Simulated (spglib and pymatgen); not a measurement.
## Sr₄FeRuO₈ in Cmmm

Space group Cmmm (No. 65); a = 5.598 Å, b = 12.679 Å, c = 5.598 Å, α = 90.00°, β = 90.00°, γ = 90.00°

```json
[
 {"atom": "Sr", "site": "4i", "symmetry": "m2m", "x": "0.0000", "y": "0.3543", "z": "0.0000"},
 {"atom": "Sr", "site": "4j", "symmetry": "m2m", "x": "0.5000", "y": "0.3555", "z": "0.5000"},
 {"atom": "Fe", "site": "2a", "symmetry": "mmm", "x": "0.0000", "y": "0.0000", "z": "0.0000"},
 {"atom": "Ru", "site": "2c", "symmetry": "mmm", "x": "0.0000", "y": "0.5000", "z": "0.5000"},
 {"atom": "O", "site": "8o", "symmetry": ".m.", "x": "0.2524", "y": "0.0000", "z": "0.2534"},
 {"atom": "O", "site": "4i", "symmetry": "m2m", "x": "0.0000", "y": "0.1613", "z": "0.0000"},
 {"atom": "O", "site": "4j", "symmetry": "m2m", "x": "0.5000", "y": "0.1600", "z": "0.5000"}
]
```

### Question
Decompose the zone-centre vibrations into irreducible representations and say which are IR or Raman active.

### Answer
Point group mmm, 14 atoms in the primitive cell, 42 modes. Γ = 6Ag + 5B1g + 2B2g + 5B3g + Au + 8B1u + 7B2u + 8B3u. Acoustic: B1u + B2u + B3u. IR active: 7B1u + 6B2u + 7B3u. Raman active: 6Ag + 5B1g + 2B2g + 5B3g. Silent: Au. (Labels as in phonopy's character tables, standard setting.)

### Question
State what symmetry allows for the dielectric, piezoelectric and elastic tensors.

### Answer
| Item | Result |
|---|---|
| Point group | mmm |
| Centre of inversion | yes |
| Chiral (Sohncke) group | no |
| Spontaneous polarisation | forbidden |
| Dielectric tensor | 3 independent; non-zero ε11, ε22, ε33 |
| Piezoelectric tensor | all zero |
| Elastic tensor | 9 independent; non-zero C11, C12, C13, C22, C23, C33, C44, C55, C66 |

(Cartesian frame: a along x, b in the xy plane; Voigt indices.)

The structure is the DFT-relaxed one (GGA, GGA+U or r2SCAN) of Materials Project entry mp-1218399. (spglib and pymatgen; tolerance 0.01 Å.)
